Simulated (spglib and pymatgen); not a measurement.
Space group P4/nmm, origin choice 1 (No. 129); a = 4.4488 Å, b = 4.4488 Å, c = 9.5267 Å, α = 90.00°, β = 90.00°, γ = 90.00°

| atom | site | symmetry | x | y | z |
|---|---|---|---|---|---|
| Ba | 2c | 4mm | 0.5000 | 0.0000 | 0.3412 |
| Cu | 2a | -4m2 | 0.0000 | 0.0000 | 0.0000 |
| Te | 2c | 4mm | 0.0000 | 0.5000 | 0.1591 |
| F | 2b | -4m2 | 0.5000 | 0.5000 | 0.5000 |

The cell is strained by -3 % along [100]; perpendicular directions and fractional coordinates are kept.

**Question.** Give the symmetry of the changed crystal and its independent sites.

**Answer.** Orthorhombic, point group mmm (order 8, from 16), Pearson symbol oP8. (No energy is implied.) Sites in one of the equivalent settings:

Space group Pmmn, origin choice 1 (No. 59); a = 4.315 Å, b = 4.449 Å, c = 9.527 Å, α = 90.00°, β = 90.00°, γ = 90.00°

| atom | site | symmetry | x | y | z |
|---|---|---|---|---|---|
| Ba | 2b | mm2 | 0.5000 | 0.0000 | 0.3412 |
| Cu | 2a | mm2 | 0.0000 | 0.0000 | 0.0000 |
| Te | 2b | mm2 | 0.0000 | 0.5000 | 0.1591 |
| F | 2a | mm2 | 0.5000 | 0.5000 | 0.5000 |

The structure is the DFT-relaxed one (GGA, GGA+U or r2SCAN) of Materials Project entry mp-13287. Analysis: spglib and pymatgen, 0.01 Å.
